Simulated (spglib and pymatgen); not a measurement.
Simulated powder pattern, Cu Kα1, λ = 1.54056 Å (kinematic, ideal powder, no thermal factors, no anomalous dispersion; the 14 strongest lines at most, above 1 %, up to 2θ = 90°):

```tsv
2θ (°)	I/Imax (%)
17.95	21
24.29	37
27.38	100
27.83	95
31.22	89
31.99	25
32.38	23
33.71	95
34.40	43
42.33	39
46.84	46
47.41	44
54.91	19
55.42	21
```

Problem. Pick the candidate that matches the pattern.
A. Nd2Cu(GeO4)2, Cm (No. 8), a = 9.9243 Å, b = 15.4407 Å, c = 5.2111 Å, α = γ = 90.00°, β = 120.69°
B. CaCu(GeO3)2, C2/c (No. 15), a = 10.3908 Å, b = 9.1952 Å, c = 5.4491 Å, α = γ = 90.00°, β = 107.18°
C. Dy2Cu(GeO3)4, P-1 (No. 2), a = 4.9873 Å, b = 7.2837 Å, c = 8.0087 Å, α = 66.35°, β = 87.01°, γ = 77.02°
D. Sr2CuGe2O7, P-42₁m (No. 113), a = b = 8.3851 Å, c = 5.2806 Å, α = β = γ = 90.00°

Solution. A, Nd2Cu(GeO4)2, Cm (No. 8), a = 9.9243 Å, b = 15.4407 Å, c = 5.2111 Å, α = γ = 90.00°, β = 120.69°

Other candidates: Dy2Cu(GeO3)4, DFT-relaxed, Materials Project mp-22196; CaCu(GeO3)2, DFT-relaxed, Materials Project mp-6297; Sr2CuGe2O7, DFT-relaxed, Materials Project mp-17265.

Coordinates from mp-558708 of the Materials Project (computed, not measured). By spglib and pymatgen, symprec 0.01 Å.
